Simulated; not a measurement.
Unnamed-code run on C (P-1, 2 atoms in the cell): self-consistent single point.

Level of theory: PBE-D3BJ (plane waves, PAW; the unnamed code).

```
C
1.0
   -1.91514     1.91514     1.04492
    1.91514    -1.91514     1.04492
    1.91514     1.91514    -1.04492
C
2
Direct
  0.76751   0.27705   0.50155
  0.98249   0.97295   0.99845
```

Reference input (self-consistent single point, DFT, PBE, plane waves, default PAW files): basis.ecutwfc = 420 eV; kpoints.mp_grid.grid = 14 14 10; hamiltonian.xc = pbe; hamiltonian.pseudopotentials = {kind: paw} (the program's default PAW files); scf.occupations.method = gaussian; scf.occupations.width = 0.1 eV. This run's input differs from it in these lines:

```diff
@@ -14,2 +14,3 @@
   xc: pbe
+  dispersion: d3bj
   pseudopotentials: { kind: paw }
```

Log, with long lists cut:

```
SCF iter   1: F=—  HF=-495.334050 eV  |F-HF|=—  |Δ(HF+E_count)|=         —  Δρ=3.40e-3  dr2=5.37e-4  ethr=1.77e-3  ⟨swp⟩=4.5  Hψ=50861  notcnv=0
all-band conjugate gradients solve this SCF's bands
preconditioner: auto → none
SCF iter   2: F=—  HF=-495.333819 eV  |F-HF|=—  |Δ(HF+E_count)|=   2.31e-4  Δρ=1.93e-3  dr2=1.86e-4  ethr=6.71e-6  ⟨swp⟩=1.3  Hψ=16119  notcnv=0
   [... lines left out ...]
SCF 1 converged in 6 iterations: F = -495.333965 eV  dr2 = 2.57e-9
Free energy (F): -495.333965 eV
Internal energy: -495.330697 eV  (E = F + TS)
E sigma→0 (E₀):  -495.332331 eV
Entropy (-TS):   -0.003267 eV (-1.634 meV/atom)
Fermi energy:    9.137400 eV
--- Forces (eV/Å), atoms counted from 1 ---
  atom   1  C      0.39457624    -0.29666881    -0.31657432
  atom   2  C     -0.39457624     0.29666881     0.31657432
--- Stress (GPa, compression-positive) ---
      -69.313219      -0.794965      -4.694784
       -0.794964     -57.968472      -3.561501
       -4.694783      -3.561501     -32.840389
  P = ⅓ Tr σ = -53.3740 GPa (-533.740 kbar)
  The stress holds the Pulay correction. Without it, at fixed plane waves, as pw.x and ABINIT print it: P = -53.8408 GPa
```

The run converged in 6 iterations. Against the reference run the pressure goes from -52.15 to -53.37 GPa and the largest force hardly changes (0.589 to 0.586 eV/Å).

The starting cell was generated: these elements placed on a structure prototype, without a prior relaxation; it need not be a known phase or ordering of this composition. Its atoms were displaced at random. With a pressure of about -53 GPa the cell is away from its equilibrium volume at this level. The unnamed code's pressure includes its estimate of the finite-basis (Pulay) stress.

Keys are those of the unnamed code.
